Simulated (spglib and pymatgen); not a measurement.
Total pair distribution g(r) of the ideal crystal, all pairs weighted alike, broadened by a Gaussian of σ = 0.08 Å:

```
r (Å) | g(r)
      1.6 |  0.00
      1.7 | # 0.11
      1.8 | ########## 0.90
      1.9 | ################### 1.76
      2.0 | ################## 1.64
      2.1 | ############ 1.12
      2.2 | ### 0.27
      2.3 | ##### 0.46
      2.4 | ########## 0.97
      2.5 | ####### 0.68
      2.6 | ################ 1.54
      2.7 | ############################## 2.81
      2.8 | ####################### 2.18
      2.9 | ############ 1.13
      3.0 | ######### 0.81
      3.1 | ######## 0.73
      3.2 | ######## 0.75
      3.3 | ############## 1.27
      3.4 | ################ 1.48
      3.5 | ###### 0.52
      3.6 | # 0.07
      3.7 | ## 0.19
      3.8 | ####### 0.67
      3.9 | ######### 0.87
      4.0 | ########## 0.98
      4.1 | ################ 1.49
      4.2 | ########### 1.01
      4.3 | #### 0.37
      4.4 | ######### 0.81
      4.5 | ##################### 2.01
      4.6 | ####################### 2.16
      4.7 | ############## 1.29
      4.8 | ######## 0.77
      4.9 | ########### 1.03
      5.0 | ########### 0.99
      5.1 | #### 0.39
      5.2 | # 0.07
      5.3 | #### 0.35
      5.4 | ############### 1.40
      5.5 | #################### 1.89
      5.6 | ############# 1.24
      5.7 | ############ 1.13
      5.8 | ################ 1.51
      5.9 | ############## 1.32
      6.0 | ###### 0.56
```

Task: Which structure gives this pair distribution?
(A) ZnNi(PO3)4, C2/c (No. 15), a = 11.8681 Å, b = 8.3666 Å, c = 10.0172 Å, α = γ = 90.00°, β = 118.45°
(B) La2NiRhO6, P2₁/c (No. 14), a = 9.6811 Å, b = 5.7142 Å, c = 9.6906 Å, α = γ = 90.00°, β = 109.71°
(C) La2ZnNiO6, R-3, hexagonal axes (No. 148), a = b = 5.5406 Å, c = 13.1498 Å, α = β = 90.00°, γ = 120.00°

Result: C, La2ZnNiO6, R-3, hexagonal axes (No. 148), a = b = 5.5406 Å, c = 13.1498 Å, α = β = 90.00°, γ = 120.00°

Other candidates: La2NiRhO6, DFT-relaxed, Materials Project mp-1223214; ZnNi(PO3)4, DFT-relaxed, Materials Project mp-540948.

Coordinates from mp-1385224 of the Materials Project (computed, not measured). By spglib and pymatgen, symprec 0.01 Å.
